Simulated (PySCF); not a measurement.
H₂Al (SMILES [AlH2]), doublet, geometry from GFN2-xTB (such geometries of metal compounds can be far from the true shape) (the spin is typed, not shown lowest); CASSCF(3,4)/cc-pVDZ in PySCF.

PySCF was given this input:
```python
from pyscf import gto, scf, mcscf
import numpy

mol = gto.M(
    atom='''
Al    0.086787    0.020970    0.068751
H    -0.292508   -1.441930   -0.391497
H    -0.835718    1.169315   -0.502268
''',
    basis='cc-pvdz',
    charge=0,
    spin=1,
    verbose=4,
)

mf = scf.ROHF(mol)
mf.kernel()
mc = mcscf.CASSCF(mf, 4, 3)
mc.kernel()
occ = numpy.linalg.eigvalsh(mc.fcisolver.make_rdm1(mc.ci, mc.ncas, mc.nelecas))[::-1]
ss = mc.fcisolver.spin_square(mc.ci, mc.ncas, mc.nelecas)[0]
print('natural occupations', occ.round(4), ' <S^2>', round(ss, 4))
```

What the program printed (banner, timings and long lists left out):

```
PySCF version 2.14.0

[INPUT] verbose = 4
[INPUT] num. atoms = 3
[INPUT] num. electrons = 15
[INPUT] charge = 0
[INPUT] spin (= nelec alpha-beta = 2S) = 1
[INPUT] symmetry False subgroup None
[INPUT] Mole.unit = angstrom
[INPUT] Symbol           X                Y                Z      unit          X                Y                Z       unit  Magmom
[...]
nuclear repulsion = 8.90730991520068
number of shells = 11
number of NR pGTOs = 55
number of NR cGTOs = 28
basis = cc-pvdz
ecp = {}

******** <class 'pyscf.scf.rohf.ROHF'> ********
method = ROHF
initial guess = minao
damping factor = 0
level_shift factor = 0
DIIS = <class 'pyscf.scf.diis.CDIIS'>
diis_start_cycle = 1
diis_space = 8
diis_damp = 0
SCF conv_tol = 1e-09
SCF conv_tol_grad = None
SCF max_cycles = 50
direct_scf = True
direct_scf_tol = 1e-13
num. doubly occ = 7  num. singly occ = 1
Set gradient conv threshold to 3.16228e-05
init E= -242.74672623681
[...]
cycle= 1 E= -243.00270868306  delta_E= -0.256  |g|= 0.131  |ddm|= 0.902
[...]
cycle= 2 E= -243.021814895381  delta_E= -0.0191  |g|= 0.036  |ddm|= 0.314
[...]
cycle= 3 E= -243.024485548378  delta_E= -0.00267  |g|= 0.00731  |ddm|= 0.108
[...]
cycle= 4 E= -243.024613163855  delta_E= -0.000128  |g|= 0.00136  |ddm|= 0.0227
[...]
cycle= 5 E= -243.024616554563  delta_E= -3.39e-06  |g|= 0.000244  |ddm|= 0.00444
[...]
cycle= 6 E= -243.02461666133  delta_E= -1.07e-07  |g|= 2.94e-05  |ddm|= 0.00113
[...]
cycle= 7 E= -243.024616662364  delta_E= -1.03e-09  |g|= 4.19e-06  |ddm|= 8.58e-05
[...]
cycle= 8 E= -243.024616662384  delta_E= -1.95e-11  |g|= 5.34e-07  |ddm|= 1.54e-05
[...]
Extra cycle  E= -243.024616662383  delta_E= 8.53e-14  |g|= 1.58e-07  |ddm|= 1.33e-06
converged SCF energy = -243.024616662383

******** <class 'pyscf.mcscf.mc1step.CASSCF'> ********
CAS (2e+1e, 4o), ncore = 6, nvir = 18
max_cycle_macro = 50
max_cycle_micro = 4
conv_tol = 1e-07
conv_tol_grad = None
orbital rotation max_stepsize = 0.02
orbital rotation threshold for CI restart = 0.01
augmented hessian ah_max_cycle = 30
augmented hessian ah_conv_tol = 1e-12
augmented hessian ah_linear dependence = 1e-14
augmented hessian ah_level shift = 1e-08
augmented hessian ah_start_tol = 2.5
augmented hessian ah_start_cycle = 3
augmented hessian ah_grad_trust_region = 3
kf_trust_region = 3
kf_interval = 4
ci_response_space = 4
ci_grad_trust_region = 3
with_dep4 0
natorb = False
canonicalization = True
sorting_mo_energy = False
ao2mo_level = 2
internal_rotation = False
[...]
CASCI E = -243.025175378842  S^2 = 0.7500000
[...]
macro iter  10 ( 21 JK    4 micro), CASSCF E = -243.038516040611  dE = -2.00525696e-03  S^2 = 0.7500000
               |grad[o]|=0.00732  |grad[c]|=0.0108  |ddm|=0.00224  |maxRot[o]|=0.305
macro iter  11 ( 21 JK    4 micro), CASSCF E = -243.041834793002  dE = -3.31875239e-03  S^2 = 0.7500000
               |grad[o]|=0.00596  |grad[c]|=0.0108  |ddm|=0.00344  |maxRot[o]|=0.307
macro iter  12 ( 21 JK    4 micro), CASSCF E = -243.043238170979  dE = -1.40337798e-03  S^2 = 0.7500000
               |grad[o]|=0.00507  |grad[c]|=0.00411  |ddm|=0.00224  |maxRot[o]|= 0.31
macro iter  13 ( 20 JK    4 micro), CASSCF E = -243.043814782756  dE = -5.76611778e-04  S^2 = 0.7500000
               |grad[o]|=0.00327  |grad[c]|=0.00558  |ddm|=0.00432  |maxRot[o]|=0.152
macro iter  14 ( 21 JK    4 micro), CASSCF E = -243.043909635379  dE = -9.48526225e-05  S^2 = 0.7500000
               |grad[o]|=0.00129  |grad[c]|=0.00242  |ddm|=0.00146  |maxRot[o]|=0.157
macro iter  15 ( 21 JK    4 micro), CASSCF E = -243.043967986385  dE = -5.83510060e-05  S^2 = 0.7500000
               |grad[o]|=0.000668  |grad[c]|=0.00193  |ddm|=0.00145  |maxRot[o]|=0.157
macro iter  16 ( 21 JK    4 micro), CASSCF E = -243.044013491707  dE = -4.55053226e-05  S^2 = 0.7500000
               |grad[o]|=0.00071  |grad[c]|=0.00141  |ddm|=0.00128  |maxRot[o]|=0.157
macro iter  17 ( 15 JK    3 micro), CASSCF E = -243.044026687649  dE = -1.31959420e-05  S^2 = 0.7500000
               |grad[o]|=0.000691  |grad[c]|=0.000214  |ddm|=0.000533  |maxRot[o]|=0.0786
macro iter  18 (  4 JK    1 micro), CASSCF E = -243.044027341509  dE = -6.53859303e-07  S^2 = 0.7500000
               |grad[o]|=0.000129  |grad[c]|=0.000252  |ddm|=0.000185  |maxRot[o]|=0.00913
macro iter  19 ( 12 JK    3 micro), CASSCF E = -243.044029555400  dE = -2.21389161e-06  S^2 = 0.7500000
               |grad[o]|=0.000656  |grad[c]|=3.58e-05  |ddm|=0.000218  |maxRot[o]|=0.0427
macro iter  20 (  7 JK    1 micro), CASSCF E = -243.044029608981  dE = -5.35809193e-08  S^2 = 0.7500000
               |grad[o]|=3.5e-05  |grad[c]|=3.63e-05  |ddm|=1.65e-05  |maxRot[o]|=0.00789
1-step CASSCF converged in  20 macro (369 JK  72 micro) steps
CASSCF canonicalization
Density matrix diagonal elements [1.97278164 1.00087671 0.00700039 0.01934126]
CASSCF energy = -243.044029608981
CASCI E = -243.044029608981  E(CI) = -2.30085550297525  S^2 = 0.7500000
natural occupations [1.9729 1.0008 0.0194 0.007 ]  <S^2> 0.75
```
